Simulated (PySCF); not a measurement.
C2H2, neutral, multiplicity 1. Atoms are numbered in the order given.

```xyz
4

C      0.0000     0.0000    -0.4747
C      0.0000     0.0000     0.8158
H      0.0000    -0.9401    -1.0233
H      0.0000     0.9401    -1.0233
```

Coordinates come from a PBE0-D3(BJ)/def2-TZVPD optimisation. The isomer is the one that the SMILES or the coordinates give; other isomers of the formula were not compared.

Method: PBE/pcSseg-2 (PySCF).

GIAO shieldings, no solvent; atoms alike by connectivity are averaged. δ = σ(ref) − σ: ¹³C against TMS (σ = 181.4 ppm); ¹H against TMS (σ = 31.47 ppm), references at their B3LYP-D3(BJ)/def2-TZVP geometries, non-relativistic.

Problem. Estimate the chemical shifts. (The exact figures need the calculation; the answer reports its results.)

Solution. 
| nucleus | atoms | count | δ (ppm) |
|---|---|---|---|
| ¹³C | C2 | 1 | 582.2 |
| ¹³C | C1 | 1 | 100.2 |
| ¹H | H3, H4 | 2 | 5.38 |
